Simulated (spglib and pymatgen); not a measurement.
**Y2MgNi2: one structure**

Y$_{2}$MgNi$_{2}$: tetragonal, a = 7.3361 Å, b = 7.3361 Å, c = 3.7459 Å, α = 90.00°, β = 90.00°, γ = 90.00°.

Question: Give the spacings of the planes (320) and (211) and the angle between them.

Answer: d(320) = 2.035 Å, d(211) = 2.468 Å, angle between normals 41.7°; both lie in the zone [2 -3 -1].

Question: Give the spacings of the planes (3 0 -2) and (-1 2 0) and the angle between them.

Answer: d(3 0 -2) = 1.487 Å, d(-1 2 0) = 3.281 Å, angle between normals 105.8°; both lie in the zone [213].

Question: Compute d for (023) and (-2 -1 3) and their interplanar angle.

Answer: d(023) = 1.182 Å, d(-2 -1 3) = 1.167 Å, angle between normals 33.5°; both lie in the zone [9 -6 4].

Structure: Materials Project mp-754185, relaxed with DFT. (spglib and pymatgen; tolerance 0.01 Å.)
